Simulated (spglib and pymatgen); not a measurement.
## Tm₂CoSi₂ in C2/m

Space group C2/m (No. 12); a = 10.1516 Å, b = 4.1040 Å, c = 9.8524 Å, α = γ = 90.00°, β = 119.09°

```csv
atom,site,symmetry,x,y,z
Tm,4i,m,0.0020,0.0000,0.3288
Tm,4i,m,0.1876,0.0000,0.1048
Co,4i,m,0.2723,0.0000,0.6271
Si,4i,m,0.3501,0.0000,0.4348
Si,4i,m,0.4946,0.0000,0.1248
```

Problem. Do the factor-group analysis of the Γ-point phonons.

Solution. Point group 2/m, 10 atoms in the primitive cell, 30 modes. Γ = 10Ag + 5Bg + 5Au + 10Bu. Acoustic: Au + 2Bu. IR active: 4Au + 8Bu. Raman active: 10Ag + 5Bg. Silent: none. (Labels as in phonopy's character tables, standard setting.)

The structure is the DFT-relaxed one (GGA, GGA+U or r2SCAN) of Materials Project entry mp-1205659. Worked out with spglib and pymatgen to 0.01 Å.
